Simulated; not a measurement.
# Stack of F-AlN-H chair under Zr2NO2 MXene, unshifted in a perpendicular field

Wanted: the out-of-plane response of the stack of F-AlN-H chair under Zr2NO2 MXene, unshifted. A positive field points along +c.

Program: an electronic-structure code. Level of theory: plane-wave DFT, PBE-D3(BJ), built-in PAW, in the first sound run; inputs show where later runs differ. Results are calculated unless marked as measured.

## 1. Set-up

The cell holds 9 atoms: 1 H, 2 N, 1 Al, 1 F, 2 O and 2 Zr. Cell: a = 3.193 Å, b = 3.193 Å, c = 29.265 Å, α = 90.0°, β = 90.0°, γ = 120.0°. Regions: layer 1: F-AlN-H chair, 4 atoms (1 H, 1 N, 1 Al and 1 F); layer 2: Zr2NO2 MXene, 5 atoms (2 O, 2 Zr and 1 N). Vacuum lies along c.

## 2. Relaxation

The starting cell is a guess, so the in-plane lattice and the atoms are relaxed first, with the slab cut off from its images along the normal. The program lengthens the vector along the normal by itself, so c and the volume that it reports differ from the typed ones.

input.yaml

```yaml
crystal:
  lattice:
    - [3.19275, 0.0, 0.0]
    - [-1.596375, 2.7650026079, 0.0]
    - [0.0, 0.0, 29.2646026414]
  atoms:
    - { symbol: H, position: [0.6666666667, 0.3333333333, 0.3075387734] }
    - { symbol: "N", position: [0.6666666667, 0.3333333333, 0.3423931677] }
    - { symbol: Al, position: [0.3333333333, 0.6666666667, 0.3642625916] }
    - { symbol: F, position: [0.3333333333, 0.6666666667, 0.4250869268] }
    - { symbol: O, position: [0.3333333333, 0.6666666667, 0.5207656563] }
    - { symbol: Zr, position: [0.6666666667, 0.3333333333, 0.5632320296] }
    - { symbol: "N", position: [0.0, 0.0, 0.6066134414] }
    - { symbol: Zr, position: [0.3333333333, 0.6666666667, 0.6499948533] }
    - { symbol: O, position: [0.6666666667, 0.3333333333, 0.6924612266] }
  periodic: [true, true, false]
kpoints:
  mp_grid: { grid: [12, 12, 1] }
hamiltonian:
  xc: pbe
  dispersion: d3bj
scf:
  occupations: { method: fermi_dirac, width: 0.05 }
  convergence: { dr2_threshold: 1.0e-09 }
relax:
  f_tol: 0.004
  max_steps: 90
  cell: {}
output:
  write_potential: true
  write_density: true
  volumetric_format: npy
```

On the command line:

```sh
dft run input.yaml --threads 2 --pin off --max-ram 3072MiB --backend cpu --events-out ev --progress --plain --runs-dir out
```

Then come: single point, field 0; atoms held, field 0.05 V/Å; single point, field -0.05 V/Å; single point, field 0.1 V/Å; single point, field 0.2 V/Å; atoms held, field 0.3 V/Å; response, atoms held; A changed input; varying the input. Settings of the main run: cutoff 420 eV, 18×18×1 k-mesh, smearing width 0.05 eV, 2 layers, stack of F-AlN-H chair under Zr2NO2 MXene, unshifted.

What does the calculation give for the step between the vacuum levels?

An odd count of 57 valence electrons without spin polarisation leaves states at the Fermi level. The induced dipole equals that of a perfect conductor 14.55 Å thick, while the outer atoms lie 10.82 Å apart. The two faces differ: the vacuum level above lies 2.88 eV higher than the one below.

```
gap without field                          : none
work function, upper face                  : 4.80 eV
step between the vacuum levels             : 2.88 eV
equivalent conductor thickness, atoms held : 14.6 Å
```

There is no gap over 0.03 eV, with or without the field. The main runs have no spin polarisation; a magnetic state could lie lower and would change these results. Spin-orbit coupling is left out. In 2 runs of the series (0.2 V/Å and 0.3 V/Å) the program warns that electrons reach the sawtooth's ramp, which makes dipole and work function less sure. The MXene's terminations sit over the metal atoms of its far layer; the site over carbon or nitrogen, which some compounds prefer, was not run.

Wall times in the study that this comes from, which may hold more runs than are used here (Zr2AlHN2O2F, 9 atoms), all on 2 threads of Intel Xeon 6975P-C (Granite Rapids), shared host:

| run | level | k-mesh | cutoff | runs | wall time |
| --- | --- | --- | --- | --- | --- |
| cell relaxation | PBE-D3(BJ) | 12×12×1 | 420 eV | 1 | 3.5 min |
| SCF, bands and DOS | PBE-D3(BJ) | 18×18×1 | 420 eV | 2 | 69 to 94 s each |
| SCF and bands | PBE-D3(BJ) | 18×18×1 | 420 eV | 4 | 38 to 57 s each |
| SCF and bands (altered settings) | PBE-D3(BJ) | 18×18×1 | 1050 eV | 1 | 3.7 min |
| SCF and bands (altered settings) | RPBE+D3(BJ) | 18×18×1 | 420 eV | 1 | 48 s |

[Logs are printed without paths, hosts, clocks, repeated set-up lines and the standing remarks that a program may print on its own settings, such as how far it seeks lower states.]

[Hosts, paths, dates, database ids (printed as entryN), source tags and the programs' standing remarks are cut or masked in the printed files.]

[Maps of the electrostatic potential energy from the program leave out the sawtooth potential of an applied field or a dipole correction, so their vacuum need not be flat; planar profiles and work functions include it.]
